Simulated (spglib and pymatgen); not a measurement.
```cif
data_Cd3Ga3Sm3
_chemical_formula_sum 'Sm3 Cd3 Ga3'
_space_group_name_H-M_alt 'P-62m'
_space_group_IT_number 189
_space_group_name_Hall 'P -6 -2'
_cell_length_a 7.32683
_cell_length_b 7.32683
_cell_length_c 4.44271
_cell_angle_alpha 90.000
_cell_angle_beta 90.000
_cell_angle_gamma 120.000
loop_
_atom_site_label
_atom_site_type_symbol
_atom_site_symmetry_multiplicity
_atom_site_Wyckoff_symbol
_atom_site_fract_x
_atom_site_fract_y
_atom_site_fract_z
_atom_site_occupancy
Sm1 Sm 3 g 0.42164 0.42164 0.50000 1
Cd1 Cd 3 f 0.00000 0.24806 0.00000 1
Ga1 Ga 2 c 0.33333 0.66667 0.00000 1
Ga2 Ga 1 b 0.00000 0.00000 0.50000 1
```

**Question.** Decompose the zone-centre vibrations into irreducible representations and say which are IR or Raman active.

**Answer.** Point group -6m2, 9 atoms in the primitive cell, 27 modes. Γ = 2A1' + 2A2' + 7E' + A1'' + 4A2'' + 2E''. Acoustic: E' + A2''. IR active: 6E' + 3A2''. Raman active: 2A1' + 6E' + 2E''. Silent: 2A2' + A1''. (Labels as in phonopy's character tables, standard setting.)

The structure is the DFT-relaxed one (GGA, GGA+U or r2SCAN) of Materials Project entry mp-1095197. Analysis: spglib and pymatgen, 0.01 Å.
